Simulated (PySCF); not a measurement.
C2H2BFO2. Atoms are numbered in the order given.

```xyz
8

O      1.2125    -1.6956     0.0000
C      0.3886    -0.8281     0.0000
C     -1.1658    -0.8458     0.0000
O     -1.2068     0.6190     0.0000
B      0.1443     0.7826     0.0000
F      0.7964     1.9182     0.0000
H     -1.6360    -1.2601    -0.9059
H     -1.6360    -1.2601     0.9059
```
Charge 0, spin multiplicity 1.

The structure is a stationary point at B3LYP-D3(BJ)/def2-SVP. This is a generated structure with no PubChem entry under its InChIKey; it may be hypothetical.

The numbers are results of KT2/pcSseg-1 (PySCF), not measurements.

GIAO shieldings, no solvent; atoms alike by connectivity are averaged. δ = σ(ref) − σ: ¹⁷O against H2O (σ = 330.4 ppm); ¹³C against TMS (σ = 185.1 ppm); ¹¹B against BF3 (σ = 89.8 ppm); ¹⁹F against CFCl3 (σ = 127.1 ppm); ¹H against TMS (σ = 31.47 ppm), references at their B3LYP-D3(BJ)/def2-TZVP geometries, non-relativistic.

**Question.** Estimate the chemical shifts. (Estimate from the structure and the level; the computed values follow.)

**Answer.** 
```csv
nucleus,atoms,count,δ (ppm)
¹⁷O,O1,1,756.0
¹⁷O,O4,1,225.8
¹³C,C2,1,215.2
¹³C,C3,1,85.8
¹¹B,B5,1,12.7
¹⁹F,F6,1,-121.7
¹H,"H7, H8",2,4.78
```
